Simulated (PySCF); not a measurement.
Gas-phase reaction: Al2H6 + 4 C3H6 (cyclic) → 2 Al + 3 C4H10 (isobutane)

Method: PySCF energies plus ideal-gas RRHO corrections (1 bar). † marks an energy on the PBE0/def2-TZVP geometry and frequencies; other levels use their own. 6-31G* has spherical d functions here. Open shells (unrestricted): Al (multiplicity 2); the rest are closed-shell singlets. Spin-orbit splitting is ignored; it lowers the true energy and changes the entropy of Al. B3LYP is the form with VWN-RPA correlation. Al2H6: computed as isolated molecules; such fragments, hydroxides, amides, oligomers or adducts are transient or little studied in the gas.

ωB97M-V/def2-TZVP† gives ΔH°(298 K) = -40 kJ.

Question: What do ωB97X-V/def2-TZVP†, B3LYP/def2-TZVP†, B3LYP/6-31G* give?

Answer: ωB97X-V/def2-TZVP†: -16 kJ; B3LYP/def2-TZVP†: -54 kJ; B3LYP/6-31G*: -112 kJ. For scale, ΔH°(298 K) is -40 kJ at this level, -16 kJ at ωB97X-V/def2-TZVP†, and runs from -189 to -16 kJ over the 17 levels computed.
